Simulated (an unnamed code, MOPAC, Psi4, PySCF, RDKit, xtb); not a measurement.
Dimer: CH5NSe (SMILES C[Se]N) (first 8 atoms) with CH4 (SMILES C); geometry from B3LYP-D3(BJ)/def2-TZVP, rigid monomers moved along the line of their centres of mass till N3···H13 is 3.90 Å.
(charge 0, multiplicity 1):
```xyz
13

C     -1.51474    -0.57554    -0.86855
Se    -1.01596    -0.37287     1.02522
N      0.71729    -1.03898     1.04690
H     -1.48725    -1.62447    -1.15633
H     -2.53426    -0.20074    -0.96247
H     -0.85298     0.01491    -1.49883
H      0.74078    -2.01102     0.76441
H      1.32702    -0.49583     0.44819
C      0.30579     0.09257     5.67675
H      0.04744     1.12618     5.44846
H      0.85919     0.05548     6.61481
H     -0.60753    -0.49407     5.77079
H      0.91425    -0.31400     4.87036
```

| level | interaction energy (kcal/mol) | cost |
|---|---|---|
| UFF | -0.37 | - |
| GFN-FF | -0.35 | - |
| AM1 | 0.01 | - |
| PM3 | -0.06 | - |
| PM6 | -0.09 | - |
| PM7 | -0.29 | - |
| GFN1-xTB | -0.34 | - |
| GFN2-xTB | -0.47 | - |
| HF/STO-3G (no counterpoise) | -0.03 | - |
| HF/3-21G (no counterpoise) | -0.19 | - |
| HF/6-31G* | -0.04 | - |
| HF/6-31G* (no counterpoise) | -0.17 | - |
| HF/aug-cc-pVDZ | -0.04 | - |
| PBE/def2-TZVPPD | -0.22 | ×1 |
| PBE-D3(BJ)/def2-TZVPPD | -0.54 | ×1 |
| PBE-D4/def2-TZVPPD | -0.57 | ×1 |
| BP86/6-31G* (no counterpoise) | -0.01 | - |
| r2SCAN/def2-TZVPPD | -0.18 | ×2 |
| r2SCAN-D3(BJ)/def2-TZVPPD | -0.40 | ×2 |
| r2SCAN-D4/def2-TZVPPD | -0.38 | ×2 |
| B3LYP/3-21G (no counterpoise) | -0.17 | - |
| B3LYP/6-31G* | 0.02 | - |
| B3LYP/6-31G* (no counterpoise) | -0.16 | - |
| B3LYP/def2-TZVPPD | 0.05 | ×1 |
| B3LYP-D3(BJ)/def2-TZVPPD | -0.39 | ×1 |
| B3LYP-D4/def2-TZVPPD | -0.41 | ×1 |
| PBE0/def2-TZVPPD | -0.18 | ×1 |
| PBE0-D3(BJ)/def2-TZVPPD | -0.51 | ×1 |
| PBE0-D4/def2-TZVPPD | -0.52 | ×1 |
| M06-2X/6-31G* (no counterpoise) | -0.45 | - |
| wB97X-V/def2-TZVPPD | -0.40 | ×4 |
| wB97M-V/def2-TZVPPD | -0.39 | ×4 |
| MP2/6-31G* | -0.21 | - |
| MP2/6-31G* (no counterpoise) | -0.41 | - |
| MP2/aug-cc-pVDZ | -0.40 | - |
| SCS-MP2/aug-cc-pVDZ | -0.31 | - |
| CCSD/aug-cc-pVDZ | -0.34 | - |
| CCSD(T)/aug-cc-pVDZ | -0.39 | ×20 |
| SAPT0/aug-cc-pVDZ | -0.41 | - |

The rows run from -0.57 (PBE-D4/def2-TZVPPD) to 0.05 kcal/mol (B3LYP/def2-TZVPPD). In aug-cc-pVDZ the value moves HF -0.04, MP2 -0.40, CCSD -0.34, CCSD(T) -0.39, a shift of -0.35 from HF to CCSD(T). The dispersion term adds -0.31 in PBE-D3(BJ), -0.34 in PBE-D4, -0.22 in r2SCAN-D3(BJ). The 6 functionals in def2-TZVPPD without D3 or D4 span 0.45, from wB97X-V to B3LYP.

Monomers are frozen at their geometry in the pair; levels with a basis set take the counterpoise correction. Rows marked so take none. RDKit's UFF carries no charges.

Correlated levels freeze the cores. Filled d and f shells under p-block atoms count as core. Rows in 3-21G, 6-31G*, STO-3G carry no dispersion term and start afresh at each structure (6-31G* with six Cartesian d functions); the Pople sets are all-electron and without relativity. MP2/6-31G* freezes PySCF's default core, which leaves 3d correlated. The state that AM1, PM3, PM6, PM7 reach isn't checked; PM7 holds dispersion and hydrogen-bond terms.

Programs: unnamed code; MOPAC for AM1, PM3, PM6, PM7 (differences of heats of formation); Psi4 for SAPT; PySCF for 3-21G rows, 6-31G* rows, STO-3G rows, the dispersion terms; RDKit for the force fields; xtb for the GFN methods. Values without a source in brackets are computed.

Costs are rough ratios of core time to PBE/def2-TZVPPD (about 12 s over the structures, on one shared machine); a dash marks a level with no comparable run of its own.
